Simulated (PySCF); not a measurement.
Gas-phase reaction: 2 F2O = 2 F2 + O2

Method: PySCF energies plus ideal-gas RRHO corrections (1 bar). The comparison is the NASA 1993 polynomial table, which mixes measured and estimated data. † marks an energy on the PBE0/def2-TZVP geometry and frequencies; other levels use their own. MP2 freezes the core. 6-31G* has spherical d functions here. Open shells (unrestricted): O2 (multiplicity 3); the rest are closed-shell singlets. B3LYP is the form with VWN-RPA correlation. MP2 isn't extrapolated to the basis-set limit; its ΔH°(298 K) is -112.1 kJ in def2-SVP and -65.6 kJ in def2-TZVPP. The harmonic model lacks anharmonicity and excited electronic states, which grow with temperature; levels with a mode under 35 cm⁻¹ are left out. The table's entry may be an old estimate for F2O (not checked at source).

ΔH° and ΔS° at 298 K: table -49 kJ, 116 J/K; B3LYP/6-31G* -46 kJ, 116 J/K; B3LYP/def2-TZVP† -50 kJ, 117 J/K; MP2/def2-SVP† -112 kJ, 117 J/K.

Task: With the heat capacities included, give log10 K at 500, 1000, 1200, 1600, 1800 K for each.

Result: 
```tsv
T (K)	table	B3LYP/6-31G*	B3LYP/def2-TZVP†	MP2/def2-SVP†
500	11.2	10.9	11.3	17.8
1000	8.6	8.4	8.7	12.0
1200	8.2	8.0	8.3	11.0
1600	7.6	7.5	7.7	9.7
1800	7.4	7.3	7.5	9.3
```
Ten kJ in ΔG° is worth 1.04 decades in K at 500 K and 0.29 at 1800 K. Holding ΔH° and ΔS° at their 298 K values would give 7.5 (table), 7.4 (B3LYP/6-31G*), 7.6 (B3LYP/def2-TZVP†) at 1800 K.
